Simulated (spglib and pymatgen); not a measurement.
Space group Fm-3m (No. 225); a = 11.357 Å, b = 11.357 Å, c = 11.357 Å, α = 90.00°, β = 90.00°, γ = 90.00°

```json
[
 {"atom": "Cs", "site": "8c", "symmetry": "-43m", "x": "0.2500", "y": "0.2500", "z": "0.2500"},
 {"atom": "Na", "site": "4b", "symmetry": "m-3m", "x": "0.5000", "y": "0.5000", "z": "0.5000"},
 {"atom": "In", "site": "4a", "symmetry": "m-3m", "x": "0.0000", "y": "0.0000", "z": "0.0000"},
 {"atom": "Br", "site": "24e", "symmetry": "4m.m", "x": "0.0000", "y": "0.0000", "z": "0.2393"}
]
```

### Question
Do the factor-group analysis of the Γ-point phonons.

### Answer
Point group m-3m, 10 atoms in the primitive cell, 30 modes. Γ = A1g + Eg + T1g + 2T2g + 5T1u + T2u. Acoustic: T1u. IR active: 4T1u. Raman active: A1g + Eg + 2T2g. Silent: T1g + T2u. (Labels as in phonopy's character tables, standard setting.)

Coordinates from mp-996943 of the Materials Project (computed, not measured). By spglib and pymatgen, symprec 0.01 Å.
